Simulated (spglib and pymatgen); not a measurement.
YSi$_{2}$Ni: orthorhombic, a = 3.9982 Å, b = 16.3692 Å, c = 3.9419 Å, α = 90.00°, β = 90.00°, γ = 90.00°.

Question: Compute d for (210) and (3 -2 1) and their interplanar angle.

Answer: d(210) = 1.984 Å, d(3 -2 1) = 1.248 Å, angle between normals 24.4°; both lie in the zone [1 -2 -7].

Question: Compute d for (-1 3 3) and (2 -1 2) and their interplanar angle.

Answer: d(-1 3 3) = 1.217 Å, d(2 -1 2) = 1.398 Å, angle between normals 64.8°; both lie in the zone [9 8 -5].

Question: Give the spacings of the planes (-1 1 2) and (110) and the angle between them.

Answer: d(-1 1 2) = 1.758 Å, d(110) = 3.884 Å, angle between normals 113.7°; both lie in the zone [-1 1 -1].

Coordinates from mp-1206088 of the Materials Project (computed, not measured). By spglib and pymatgen, symprec 0.01 Å.
